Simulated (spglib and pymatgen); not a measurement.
Space group Pm-3 (No. 200); a = 8.1863 Å, b = 8.1863 Å, c = 8.1863 Å, α = 90.00°, β = 90.00°, γ = 90.00°

```
atom  site  symmetry       x       y       z
----  ----  --------  ------  ------  ------
Mg      6f     mm2..  0.0000  0.5000  0.3208
Al      6g     mm2..  0.0000  0.1669  0.5000
Al      8i       .3.  0.2179  0.2179  0.2179
Al      1b      m-3.  0.5000  0.5000  0.5000
Cu     12k       m..  0.2454  0.3345  0.5000
Cu      6e     mm2..  0.0000  0.0000  0.2275
```

### Question
Expand the sites to the full conventional cell.

### Answer
39 atoms, in fractional coordinates:

```csv
atom,x,y,z
Mg,0.0000,0.5000,0.3208
Mg,0.0000,0.5000,0.6792
Mg,0.3208,0.0000,0.5000
Mg,0.5000,0.3208,0.0000
Mg,0.5000,0.6792,0.0000
Mg,0.6792,0.0000,0.5000
Al,0.0000,0.1669,0.5000
Al,0.0000,0.8331,0.5000
Al,0.1669,0.5000,0.0000
Al,0.5000,0.0000,0.1669
Al,0.5000,0.0000,0.8331
Al,0.8331,0.5000,0.0000
Al,0.2179,0.2179,0.2179
Al,0.2179,0.2179,0.7821
Al,0.2179,0.7821,0.2179
Al,0.2179,0.7821,0.7821
Al,0.7821,0.2179,0.2179
Al,0.7821,0.2179,0.7821
Al,0.7821,0.7821,0.2179
Al,0.7821,0.7821,0.7821
Al,0.5000,0.5000,0.5000
Cu,0.2454,0.3345,0.5000
Cu,0.2454,0.6655,0.5000
Cu,0.3345,0.5000,0.2454
Cu,0.3345,0.5000,0.7546
Cu,0.5000,0.2454,0.3345
Cu,0.5000,0.2454,0.6655
Cu,0.5000,0.7546,0.3345
Cu,0.5000,0.7546,0.6655
Cu,0.6655,0.5000,0.2454
Cu,0.6655,0.5000,0.7546
Cu,0.7546,0.3345,0.5000
Cu,0.7546,0.6655,0.5000
Cu,0.0000,0.0000,0.2275
Cu,0.0000,0.0000,0.7725
Cu,0.0000,0.2275,0.0000
Cu,0.0000,0.7725,0.0000
Cu,0.2275,0.0000,0.0000
Cu,0.7725,0.0000,0.0000
```

Coordinates from mp-30178 of the Materials Project (computed, not measured). (spglib and pymatgen; tolerance 0.01 Å.)
